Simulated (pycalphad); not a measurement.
An equivalent pycalphad script:

```python
from pycalphad import Database, equilibrium, calculate, variables as v
import numpy as np
db = Database('COST507.tdb')
comps = ['MG', 'ZN', 'CR', 'VA']
phases = ['BCC_A2', 'CRZN13', 'CRZN17', 'HCP_A3', 'HCP_ZN', 'LAVES_C14', 'LIQUID', 'MG2ZN11', 'MG2ZN3', 'MG7ZN3', 'MGZN', 'MGZN2']
eq = equilibrium(db, comps, phases, {v.X('ZN'): 0.0328, v.X('CR'): 0.158, v.T: np.arange(1450, 349, -40), v.P: 101325, v.N: 1}, output=['HM', 'SM'])
```

Source of the numbers: pycalphad with the COST 507 light-alloy database (1999); pressure 1 atm. No gas phase is included, though pure Mg and Zn would boil below 1177 °C. The data set is of 1999 and partly superseded. Not assessed as a whole: an extrapolation from subsystems, which can miss ternary compounds. Amounts are mole fractions of atoms.

Results at three of the temperatures:

```
T = 1290.00 K, P = 101325 Pa, N = 1 mol of atoms
G = -70133 J/mol, H = 36643 J/mol, S = 82.77 J/(mol K)  (SER reference)
chemical potentials (J/mol): Mg -70904, Zn -127697, Cr -54235
phase             fraction      x(Mg)      x(Zn)      x(Cr)
LIQUID              0.8422     0.9608     0.0389    0.00023
BCC_A2              0.1578   4.46e-05    7.1e-07     1.0000
```

```
T = 570.00 K, P = 101325 Pa, N = 1 mol of atoms
G = -21074 J/mol, H = 6841 J/mol, S = 48.97 J/(mol K)  (SER reference)
chemical potentials (J/mol): Mg -21257, Zn -41805, Cr -15834
phase             fraction      x(Mg)      x(Zn)      x(Cr)
HCP_A3              0.8153     0.9768     0.0232    2.6e-05
BCC_A2              0.1580   4.34e-05   1.84e-06     1.0000
MGZN                0.0267     0.4800     0.5200       none
```

```
T = 490.00 K, P = 101325 Pa, N = 1 mol of atoms
G = -17327 J/mol, H = 4532 J/mol, S = 44.61 J/(mol K)  (SER reference)
chemical potentials (J/mol): Mg -17387, Zn -37680, Cr -12800
phase             fraction      x(Mg)      x(Zn)      x(Cr)
HCP_A3              0.7997     0.9865     0.0135   2.22e-05
BCC_A2              0.1580   3.93e-05   8.82e-07     1.0000
MGZN                0.0423     0.4800     0.5200       none
```

Changes of the phase set, refined by bisection:

```tsv
T (°C)	phases above	phases below
618.6	BCC_A2 + LIQUID	BCC_A2 + HCP_A3 + LIQUID
341.0	BCC_A2 + HCP_A3 + LIQUID	BCC_A2 + HCP_A3 + MG7ZN3
322 ± 5	BCC_A2 + HCP_A3 + MG7ZN3	BCC_A2 + HCP_A3 + MGZN
```

Database names, with the compositions (at.%) that they take in these runs: MG7ZN3: Mg 72 Zn 28; MGZN: Zn 52 Mg 48. BCC_A2 is bcc; HCP_A3 is hcp. An entry "none" or "no" means that the model of the phase leaves that element out.
